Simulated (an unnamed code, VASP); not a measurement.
# Cross-check of ZnP between VASP and the unnamed code

One calculation is typed for both programs; each brings its own data sets and cutoff. How far apart do they land? The cell is invented: other elements were put on sites of a known structure type. It may not be a known or stable phase. The cell is taken from a series of VASP runs on this material, whose earlier steps may have relaxed, scaled or displaced it; both programs get it as it stands.

Calculated with the unnamed code; plane waves, with VASP 6.6.1 beside it; single point at PBEsol with D3(BJ) and band structure at PBEsol with D3(BJ).

### Step 1. Starting point

The structure is cubic, space group Pm-3m (No. 221). Conventional cell: a = 3.062 Å, b = 3.062 Å, c = 3.062 Å, α = 90.00°, β = 90.00°, γ = 90.00°. Nearest to Zn lie 8 P at 2.65 Å. P has 8 Zn at 2.65 Å nearest. Farther neighbours are not listed.

### Step 2. The unnamed code: single point, PBEsol with D3(BJ)

The unnamed code runs on its default PAW (the set named soft_2) files.

A single point gives forces, pressure and levels at one fixed geometry, so differences don't come from the geometry; what else differs is listed under the comparison.

The input, input.yaml:

```yaml
crystal:
  lattice:
    - [3.0620794111, 0.0, 0.0]
    - [0.0, 3.0620794111, 0.0]
    - [0.0, 0.0, 3.0620794111]
  atoms:
    - { symbol: Zn, position: [0.0, 0.0, 0.0] }
    - { symbol: P, position: [0.5, 0.5, 0.5] }
hamiltonian:
  xc: pbesol
  pseudopotentials: { kind: paw }
  dispersion: d3bj
kpoints:
  mp_grid: { grid: [7, 7, 7] }
scf:
  occupations: { method: gaussian, width: 0.05 }
  n_extra_bands: 4
output:
  forces: true
  stress: true
  eigenvalues: true
  write_density: true
  write_potential: true
  elf: true
  volumetric_format: npy
```

Run with:

```console
$ dft run input.yaml --threads 2 --pin off --max-ram 4608MiB --backend cpu --events-out ev --progress --plain --runs-dir out
```

Numbers of over 12 decimals in the logs are rounded to 6 here.

Output:

```text
scf.n_extra_bands = 4 over 9 filled bands (N_el = 17.0): the run solves 13 bands
Engine: dft, aarch64-unknown-linux-gnu
Pseudopotentials: kind: paw
Pseudopotential: Zn, paw, valence charge 12, recommended cutoff 420 eV (normal), Zn.paw
Pseudopotential: P, paw, valence charge 5, recommended cutoff 420 eV (normal), P.paw
Functional definition: PBEsol
  exchange = pbesol_x
  correlation = pbesol_c
Crystal: 2 atoms, lattice volume = 28.711 Å³
Basis set: ecut = 420 eV, 587 PW (Γ), exchange–correlation on 48×48×48 points (8 copies of the dense FFT grid, shifted against one another)
Bands: 13, of which v1, the nominal top of the filled ones, is band 9 counted from 1 (8 counted from 0)
Symmetry: 48 space group operations
Space group: Pm-3m (ITA 221), of the structure as read, at distance tolerance 3.1e-5 Å
k-points: 20 of 343
Non-local potential: Zn, projectors of the file, l = 0: 2, l = 1: 2, l = 2: 3, l = 3: 1
Non-local potential: P, projectors of the file, l = 0: 2, l = 1: 2, l = 2: 2
PAW form: soft (Blöchl's): semilocal exchange-correlation on the pseudo side does not see the compensation charge
PAW frozen core: Zn, regenerated for the run's functional, and the local potential with it (the file was generated under x = pbe(κ = 0.804, μ = 0.219515), c = pbe(β = 0.066725))
PAW frozen core: P, regenerated for the run's functional, and the local potential with it (the file was generated under x = pbe(κ = 0.804, μ = 0.219515), c = pbe(β = 0.066725))
PAW one-centre angular grid: Zn, 590 points (default); XC on 64 Gauss nodes
PAW one-centre angular grid: P, 110 points (default); XC on 64 Gauss nodes
Initial density: superposition of atomic densities (neutral atoms: chi_scale 0, normalization atom), corrected by the library's trained network
Initial wavefunctions: pseudopotential atomic-orbital guess
Functional: x = pbesol(κ = 0.804, μ = 0.123457), c = pbesol(β = 0.046)
SCF iter   1: F=—  HF=-4020.986286 eV  |F-HF|=—  |Δ(HF+E_count)|=         —  Δρ=4.63e-3  dr2=7.40e-3  ethr=1.77e-3  ⟨swp⟩=5.8  Hψ=1538  notcnv=0
preconditioner: auto → none  [insulator: Δε(μ)=0.254 eV  Ē_g=12.246 eV  σ=0.050 eV  W_gap=0.71  n_scr=6 (ndim 8)  ℏωp=28.6 eV  f_vac=0.000  D(μ)=0.68/eV (n_scr^D=6)  ε∞_Penn≈6.4]
SCF iter   2: F=—  HF=-4020.983826 eV  |F-HF|=—  |Δ(HF+E_count)|=   2.46e-3  Δρ=1.60e-3  dr2=3.78e-4  ethr=4.35e-5  ⟨swp⟩=2.5  Hψ=601  notcnv=0  defer=5
SCF iter   3: F=—  HF=-4020.983853 eV  |F-HF|=—  |Δ(HF+E_count)|=   2.71e-5  Δρ=3.38e-4  dr2=2.08e-5  ethr=2.23e-6  ⟨swp⟩=2.0  Hψ=343  notcnv=0  defer=5
SCF iter   4: F=—  HF=-4020.983888 eV  |F-HF|=—  |Δ(HF+E_count)|=   3.51e-5  Δρ=6.52e-4  dr2=7.02e-5  ethr=1.22e-7  ⟨swp⟩=2.0  Hψ=416  notcnv=0  defer=5
iter 5 did not close the SCF: its close was put off for the readings that it lacked (scf_convergence_deferred on its scf_iter line)
SCF iter   5: F=-4020.983862 eV  HF=-4020.983862 eV  |F-HF|=4.55e-8  |Δ(HF+E_count)|=   2.65e-5  Δρ=1.61e-5  dr2=6.15e-8  ethr=1.22e-7  ⟨swp⟩=2.0  Hψ=404  notcnv=0  defer=5
SCF iter   6: F=-4020.983862 eV  HF=-4020.983862 eV  |F-HF|=2.00e-9  |Δ(HF+E_count)|=   2.66e-8  Δρ=2.88e-6  dr2=2.93e-9  ethr=3.62e-10  ⟨swp⟩=7.4  Hψ=1754  notcnv=0
SCF 1 converged in 6 iterations: F = -4020.983862 eV  dr2 = 2.93e-9
  greatest PAW one-centre occupation: 0.983 electrons in one spin orbital (limit 2), on the Zn atom at site 0 (counted from 0), in its partial waves of l = 2
SCF converged after 6 iterations
Free energy (F): -4020.983862 eV
Harris-Foulkes:  -4020.983862 eV  (|F-HF|=2.00e-9)
Internal energy: -4020.983013 eV  (E = F + TS)
E sigma→0 (E₀):  -4020.983437 eV
Entropy (-TS):   -0.000849 eV (-0.425 meV/atom)
Fermi energy:    11.453699 eV
--- Per-component energies (eV) ---
  E_band       = 80.001342
  E_kinetic    = 201.864498
  E_local      = -1698.361172  (includes V_loc(G=0)·N_el)
  E_nonlocal   = 648.318731
  E_hartree    = 721.910036
  E_xc         = -197.421506
  E_vxc        = -114.195212  (∫ρ·V_xc dr)
  E_paw        = -2343.640645  (= ΣΔE_a)
  E_vpaw       = -401.444979  (= ΣTr[D̂ρ^β])
  E_aug_tail   = -0.000338  (compensation charges beyond the density's cutoff)
  E_ewald      = -1353.718712
  E_disp       = -0.777356  (pairwise vdW)
  E_core_change = 0.843451  (= ΣΔE_core)
  E_smearing   = -0.000849  (= −TS)
  E_closure    = -0.000000  (closes the sum)
  Σ components = -4020.983862   (vs F -4020.983862, Δ=0.00e0)
--- Forces (eV/Å), atoms counted from 1 ---
  atom   1  Zn    -0.00000000     0.00000000    -0.00000000
  atom   2  P      0.00000000    -0.00000000     0.00000000
  max |Σ_I F_I| component: 1.66e-30 eV/Å
--- Stress (GPa, compression-positive) ---
       -0.060173      -0.000000       0.000000
       -0.000000      -0.060173       0.000000
        0.000000       0.000000      -0.060173
  P = ⅓ Tr σ = -0.0602 GPa (-0.602 kbar)
--- Band table (eV; the first three rows and the last of 20) ---
  k-point 0: bands = [... 5 lower, 4.2001, 11.1175, 11.1175, 11.1175, 13.4587, 16.5075, 16.5075, 25.6662]
  k-point 1: bands = [... 5 lower, 4.2056, 8.8691, 11.4343, 11.4343, 14.4195, 16.6875, 18.4482, 23.0989]
  k-point 2: bands = [... 5 lower, 4.2181, 6.1692, 12.2836, 12.2836, 15.3470, 17.1798, 20.3071, 20.3071]
  k-point 19: bands = [... 5 lower, 4.4383, 8.1944, 9.0271, 9.0271, 11.9474, 12.2720, 12.2720, 15.4219]
```

Wall time 2.1 s (2 threads of Arm Neoverse V2, shared host); peak memory 0.27 GiB; 1.1 s of CPU time.

The run ends at a pressure of -0.06 GPa.

### Step 3. VASP: single point, PBEsol with D3(BJ)

The same cell, functional, mesh and smearing now go to VASP, with its own data sets and cutoff.

Lines of VASP's logs that name or quote its potential files are left out.

The input, INCAR:

```
SYSTEM = ZnP
PREC = Accurate
ENCUT = 400
EDIFF = 1E-06
NELM = 100
ISMEAR = 0
SIGMA = 0.05
LREAL = .FALSE.
ALGO = Normal
GGA = PS
IVDW = 12
LORBIT = 11
LWAVE = .FALSE.
LCHARG = .TRUE.
ISIF = 2
LELF = .TRUE.
LVHAR = .TRUE.
```

The input, POSCAR:

```
ZnP
1.0
    3.0620794111      0.0000000000      0.0000000000
    0.0000000000      3.0620794111      0.0000000000
    0.0000000000      0.0000000000      3.0620794111
Zn P
1 1
Direct
    0.0000000000      0.0000000000      0.0000000000
    0.5000000000      0.5000000000      0.5000000000
```

The input, KPOINTS:

```
Automatic mesh
0
Gamma
7 7 7
0 0 0
```

Potentials, in the order of the species: Zn and P (PBE family, release 64).

Run with:

```console
$ mpirun -np 1 vasp_std
```

Output:

```text
[banner, memory and clock lines left out]
running    1 mpi-ranks, on    1 nodes
 distrk:  each k-point on    1 cores,    1 groups
 distr:  one band on    1 cores,    1 groups

 POSCAR found type information on POSCAR ZnP
 POSCAR found :  2 types and       2 ions
|                                                                             |
|               ----> ADVICE to this user running VASP <----                  |
|                                                                             |
|     You enforced a specific xc type in the INCAR file but a different       |
|     [... a line on the potential file left out ...]
|     I HOPE YOU KNOW WHAT YOU ARE DOING!                                     |
|                                                                             |

 LDA part: xc-table for (Slater+PW92), standard interpolation
 POSCAR, INCAR and KPOINTS ok, starting setup
 FFT: planning ... GRIDC
 FFT: planning ... GRID_SOFT
 FFT: planning ... GRID
 WAVECAR not read
 entering main loop
       N       E                     dE             d eps       ncg     rms          rms(c)
DAV:   1     0.554102361673E+02    0.55410E+02   -0.71182E+03   480   0.148E+03
DAV:   2    -0.433244554310E+01   -0.59743E+02   -0.57350E+02   492   0.238E+02
DAV:   3    -0.685470572672E+01   -0.25223E+01   -0.24748E+01   568   0.498E+01
DAV:   4    -0.687917098244E+01   -0.24465E-01   -0.24435E-01   568   0.474E+00
DAV:   5    -0.687942345563E+01   -0.25247E-03   -0.25245E-03   556   0.520E-01    0.589E+00
DAV:   6    -0.661660568878E+01    0.26282E+00   -0.11577E+00   580   0.399E+01    0.456E+00
DAV:   7    -0.659974598030E+01    0.16860E-01   -0.17769E-01   568   0.837E+00    0.224E+00
DAV:   8    -0.659388797466E+01    0.58580E-02   -0.96720E-03   568   0.128E+00    0.300E-01
DAV:   9    -0.659355670369E+01    0.33127E-03   -0.10792E-03   704   0.894E-01    0.556E-02
DAV:  10    -0.659354046055E+01    0.16243E-04   -0.26343E-04   524   0.164E-01    0.145E-02
DAV:  11    -0.659353961512E+01    0.84543E-06   -0.23519E-05   592   0.112E-01    0.773E-03
DAV:  12    -0.659353934112E+01    0.27400E-06   -0.17434E-06   360   0.385E-02
   1 F= -.73706896E+01 E0= -.73702651E+01  d E =-.849078E-03
```

OUTCAR, selected parts (step 3):

```text
ion  position               nearest neighbor table
   1  0.000  0.000  0.000-   2 2.65   2 2.65   2 2.65   2 2.65   2 2.65   2 2.65   2 2.65   2 2.65

  LATTYP: Found a simple cubic cell.
 ALAT       =     3.0620794111

 Subroutine GETGRP returns: Found 48 space group operations
 (whereof 48 operations were pure point group operations)

The static configuration has the point symmetry O_h .

 Found     20 irreducible k-points:

   k-points           NKPTS =     20   k-points in BZ     NKDIM =     20   number of bands    NBANDS=     12

   dimension x,y,z NGX =    20 NGY =   20 NGZ =   20
   dimension x,y,z NGXF=    40 NGYF=   40 NGZF=   40

   ENCUT  =  400.0 eV  29.40 Ry    5.42 a.u.   4.99  4.99  4.99*2*pi/ulx,y,z

   NELECT =      17.0000    total number of electrons

 k-points in reciprocal lattice and weights: Automatic mesh
   0.00000000  0.00000000  0.00000000       0.003
   0.14285714  0.00000000  0.00000000       0.017
   0.28571429  0.00000000  0.00000000       0.017
   0.42857143  0.00000000  0.00000000       0.017
   0.14285714  0.14285714  0.00000000       0.035
   0.28571429  0.14285714  0.00000000       0.070
   0.42857143  0.14285714  0.00000000       0.070
   0.28571429  0.28571429  0.00000000       0.035
   0.42857143  0.28571429  0.00000000       0.070
[...]
0.42857143  0.42857143  0.28571429       0.070
   0.42857143  0.42857143  0.42857143       0.023

 average (electrostatic) potential at core
       1 -33.0297       2 -82.5274

 E-fermi :   6.5702

 k-point     1 :       0.0000    0.0000    0.0000
  band No.  band energies     occupation
    ...
      5      -0.6910      2.00000
      6      -0.6910      2.00000
      7       6.2347      2.00000
      8       6.2347      2.00000
      9       6.2347      2.00000
     10       8.5686      0.00000
     11      11.6573      0.00000
     12      11.6573      0.00000

 k-point     2 :       0.1429    0.0000    0.0000
  band No.  band energies     occupation
    ...
      5      -0.7489      2.00000
      6      -0.6854      2.00000
      7       3.9811      2.00000
      8       6.5508      1.41667
      9       6.5508      1.41667
     10       9.5318      0.00000
     11      11.8428      0.00000
     12      13.6120      0.00000

 k-point     3 :       0.2857    0.0000    0.0000
  band No.  band energies     occupation
    ...
      3      -1.1606      2.00000
      4      -0.8714      2.00000
      5      -0.8714      2.00000
      6      -0.6728      2.00000
      7       1.2776      2.00000
      8       7.3982      0.00000
      9       7.3982      0.00000
     10      10.4635      0.00000
     11      12.3541      0.00000
     12      15.4850      0.00000

 Edisp (eV)   -0.77715

  Total      -0.02417    -0.02417    -0.02417    -0.00000    -0.00000     0.00000
  in kB      -1.34890    -1.34890    -1.34890    -0.00000    -0.00000     0.00000
  external pressure =       -1.35 kB  Pullay stress =        0.00 kB

  energy-cutoff  :      400.00
  volume of cell :       28.71
      direct lattice vectors                 reciprocal lattice vectors
     3.062079411  0.000000000  0.000000000     0.326575463  0.000000000  0.000000000
     0.000000000  3.062079411  0.000000000     0.000000000  0.326575463  0.000000000
     0.000000000  0.000000000  3.062079411     0.000000000  0.000000000  0.326575463

 POSITION                                       TOTAL-FORCE (eV/Angst)
 -----------------------------------------------------------------------------------
      0.00000      0.00000      0.00000         0.000000      0.000000      0.000000
      1.53104      1.53104      1.53104         0.000000      0.000000      0.000000
 -----------------------------------------------------------------------------------
    total drift:                                0.000000      0.000000      0.000000

  FREE ENERGIE OF THE ION-ELECTRON SYSTEM (eV)
  ---------------------------------------------------
  free  energy   TOTEN  =        -7.3706896337 eV

  energy  without entropy=       -7.3698405556  energy(sigma->0) =       -7.37026509

 total charge
# of ion       s       p       d       tot
------------------------------------------
    1        0.580   0.427   9.774  10.781
    2        1.143   1.251   0.000   2.393
--------------------------------------------------
tot          1.722   1.678   9.774  13.174

[... 3 further parts left out ...]
```

The run ends at a pressure of -0.13 GPa.

### Step 4. Differences

Known differences besides the potentials themselves: the cutoff is 420 eV in the unnamed code and 400 eV in VASP; the unnamed code makes its cores anew for this functional, VASP keeps those of its PBE data sets; VASP leaves aspherical gradient terms in its spheres out (LASPH is not set), the unnamed code keeps them. Total energies have different zeros and are not compared.

Both answers:

```tsv
quantity	unnamed code	VASP	difference
pressure (GPa)	-0.06	-0.13	+0.07
pressure without the unnamed code's Pulay correction (GPa)	-0.15	-0.13	-0.02
```

The unnamed code's pressure holds a Pulay correction of 0.09 GPa; VASP's holds none.

### Step 5. The unnamed code: band structure, PBEsol with D3(BJ)

A single point gives forces, pressure and levels at one fixed geometry, so differences don't come from the geometry; what else differs is listed under the comparison.

The cell is taken from a series of VASP runs on this material, whose earlier steps may have relaxed, scaled or displaced it; both programs get it as it stands.

input.yaml, the sections that differ from step 2:

```yaml
kpoints:
  mp_grid: { grid: [7, 7, 7] }
  band_path:
    path:
      - [0.0, 0.0, 0.0]
      - [0.0, 0.1, 0.0]
      - [0.0, 0.2, 0.0]
      - [0.0, 0.3, 0.0]
      - [0.0, 0.43333, 0.0]
      - [0.0, 0.5, 0.0]
      - [0.1, 0.5, 0.0]
      - [0.2, 0.5, 0.0]
      - [0.33333, 0.5, 0.0]
      - [0.43333, 0.5, 0.0]
      - [0.5, 0.5, 0.0]
      - [0.36667, 0.36667, 0.0]
      - [0.26667, 0.26667, 0.0]
      - [0.16667, 0.16667, 0.0]
      - [0.06667, 0.06667, 0.0]
      - [0.03333, 0.03333, 0.03333]
      - [0.13333, 0.13333, 0.13333]
      - [0.23333, 0.23333, 0.23333]
      - [0.33333, 0.33333, 0.33333]
      - [0.46667, 0.46667, 0.46667]
      - [0.46667, 0.5, 0.46667]
      - [0.36667, 0.5, 0.36667]
      - [0.23333, 0.5, 0.23333]
      - [0.13333, 0.5, 0.13333]
      - [0.03333, 0.5, 0.03333]
      - [0.5, 0.5, 0.03333]
      - [0.5, 0.5, 0.16667]
      - [0.5, 0.5, 0.26667]
      - [0.5, 0.5, 0.36667]
      - [0.5, 0.5, 0.5]
    npoints: 1
scf:
  occupations: { method: gaussian, width: 0.05 }
  n_extra_bands: 7
# crystal, hamiltonian, output: as in step 2
```

Run with:

```console
$ dft run input.yaml --threads 2 --pin off --max-ram 4608MiB --backend cpu --events-out ev --progress --plain --runs-dir out
```

Output:

```text
[...]
Crystal: 2 atoms, lattice volume = 28.711 Å³
Basis set: ecut = 420 eV, 587 PW (Γ), exchange–correlation on 48×48×48 points (8 copies of the dense FFT grid, shifted against one another)
Bands: 16, of which v1, the nominal top of the filled ones, is band 9 counted from 1 (8 counted from 0)
Symmetry: 48 space group operations
[...]
k-points: 20 of 343
[...]
k-point 0: bands = [... 5 lower, 4.2001, 11.1175, 11.1175, 11.1175, 13.4587, 16.5075, 16.5075, 25.6662, ... 3 higher]
  k-point 1: bands = [... 5 lower, 4.2056, 8.8691, 11.4343, 11.4343, 14.4195, 16.6874, 18.4482, 23.0989, ... 3 higher]
  k-point 2: bands = [... 5 lower, 4.2181, 6.1692, 12.2836, 12.2836, 15.3470, 17.1798, 20.3071, 20.3071, ... 3 higher]
  k-point 19: bands = [... 5 lower, 4.4383, 8.1944, 9.0271, 9.0271, 11.9474, 12.2720, 12.2720, 15.4219, ... 3 higher]
[key lines of the parts left out:]
SCF converged after 6 iterations
Free energy (F): -4020.983862 eV
Fermi energy:    11.453679 eV
P = ⅓ Tr σ = -0.0602 GPa (-0.602 kbar)
```

It took 1.2 s on 2 threads; peak memory 0.27 GiB; 1.4 s of CPU time.

### Step 6. VASP: band structure, PBEsol with D3(BJ)

The same cell, functional, mesh and smearing now go to VASP, with its own data sets and cutoff.

Edit INCAR of step 3 so:

```diff
@@ -13,5 +13,2 @@
 LWAVE = .FALSE.
-LCHARG = .TRUE.
-ISIF = 2
-LELF = .TRUE.
-LVHAR = .TRUE.
+LCHARG = .FALSE.
```

POSCAR is that of step 3.

KPOINTS is that of step 3.

The input, KPOINTS_OPT:

```
Line mode
16
Line-mode
Reciprocal
  0.00000000   0.00000000   0.00000000 GAMMA
  0.00000000   0.50000000   0.00000000 X

  0.00000000   0.50000000   0.00000000 X
  0.50000000   0.50000000   0.00000000 M

  0.50000000   0.50000000   0.00000000 M
  0.00000000   0.00000000   0.00000000 GAMMA

  0.00000000   0.00000000   0.00000000 GAMMA
  0.50000000   0.50000000   0.50000000 R

  0.50000000   0.50000000   0.50000000 R
  0.00000000   0.50000000   0.00000000 X

  0.50000000   0.50000000   0.00000000 M
  0.50000000   0.50000000   0.50000000 R
```

Run with:

```console
$ mpirun -np 1 vasp_std
```

Output:

```text
[banner, memory and clock lines left out]
running    1 mpi-ranks, on    1 nodes
[...]
[... a notice as in an earlier step ...]

 LDA part: xc-table for (Slater+PW92), standard interpolation
 POSCAR, INCAR and KPOINTS ok, starting setup
[...]
entering main loop
       N       E                     dE             d eps       ncg     rms          rms(c)
[... 12 cycles as in an earlier step ...]
   1 F= -.73706896E+01 E0= -.73702651E+01  d E =-.849078E-03
 Start KPOINTS_OPT (optional k-point list driver)
k-point batch [1-20\96]
       N       E                     dE             ncg
DAV:   1     0.132077213372E+04   -0.37449E+04      480
DAV:   2     0.500669502919E+02   -0.12707E+04      500
DAV:   3    -0.166054153265E+02   -0.66672E+02      576
DAV:   4    -0.177096024873E+02   -0.11042E+01      564
DAV:   5    -0.177251781978E+02   -0.15576E-01      556
DAV:   6    -0.177257023965E+02   -0.52420E-03      552
DAV:   7    -0.177257121438E+02   -0.97473E-05      436
DAV:   8    -0.177257125683E+02   -0.42453E-06      380
[...]
k-point batch [81-96\96]
       N       E                     dE             ncg
DAV:   1     0.264528703861E+04   -0.97679E+04      392
DAV:   2     0.172551381810E+04   -0.91977E+03      388
DAV:   3     0.168387268051E+04   -0.41641E+02      484
DAV:   4     0.168344908564E+04   -0.42359E+00      404
DAV:   5     0.168344517282E+04   -0.39128E-02      444
DAV:   6     0.168344510577E+04   -0.67048E-04      424
DAV:   7     0.168344510434E+04   -0.14317E-05      344
DAV:   8     0.168344510425E+04   -0.88246E-07      236
```

From OUTCAR (step 6):

```text
 Edisp (eV)   -0.77715

[... 6 parts as in an earlier step ...]

[... 1 further part left out ...]
[key lines of the parts left out:]
E-fermi :   6.5702
```

The run ends at a pressure of -0.13 GPa.

### Step 7. Differences

Compared:

```tsv
quantity	unnamed code	VASP	difference
pressure (GPa)	-0.06	-0.13	+0.07
pressure without the unnamed code's Pulay correction (GPa)	-0.15	-0.13	-0.02
```

Levels from 3 eV below to 2 eV above the Fermi level differ by 7 meV r.m.s. and 12 meV at most; each VASP level is matched to the nearest of the unnamed code, which flatters the figure a little. The unnamed code's pressure holds a Pulay correction of 0.09 GPa; VASP's holds none.

### Step 8. Results

```json
{
 "difference in pressure (single point, PBEsol with D3(BJ))": "0.075 GPa",
 "r.m.s. difference of levels near the Fermi level (band structure, PBEsol with D3(BJ))": "6.7 meV"
}
```

The r.m.s. difference of levels near the Fermi level is 6.7 meV (band structure, PBEsol with D3(BJ)), within the 80 meV picked in this series as the mark of a large difference. How closely two codes agree says nothing of how well the functional describes the real material.

[Lines on the potential files, build, host, timing and source positions are cut from VASP's logs without a mark.]

[Logs are printed without paths, hosts, clocks, repeated set-up lines and the standing remarks that a program may print on its own settings, such as how far it seeks lower states.]

[Hosts, paths, dates, database ids (printed as entryN), source tags and the programs' standing remarks are cut or masked in the printed files.]
